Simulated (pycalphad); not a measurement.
# Effect of Ni content in Cu-Ni

All values are pycalphad results on the COST 507 light-alloy database (1999) (1 atm), not direct measurements. The data set is of 1999 and partly superseded. Amounts are mole fractions of atoms.

One of these alloys has its liquidus at 1573 K, its solidus at 1522 K, and holds FCC_A1 1.00 at 975 K. Which?
A) Cu-29.13Ni (wt.%)
B) Cu-44.23Ni (wt.%)
C) Cu-21.72Ni (wt.%)
D) Cu-7.154Ni (wt.%)

B, Cu-44.23Ni (wt.%). The others: Cu-7.154Ni (wt.%), liquidus 1403, solidus 1388; Cu-21.72Ni (wt.%), liquidus 1482, solidus 1443; Cu-29.13Ni (wt.%), liquidus 1516, solidus 1470

FCC_A1 is fcc.
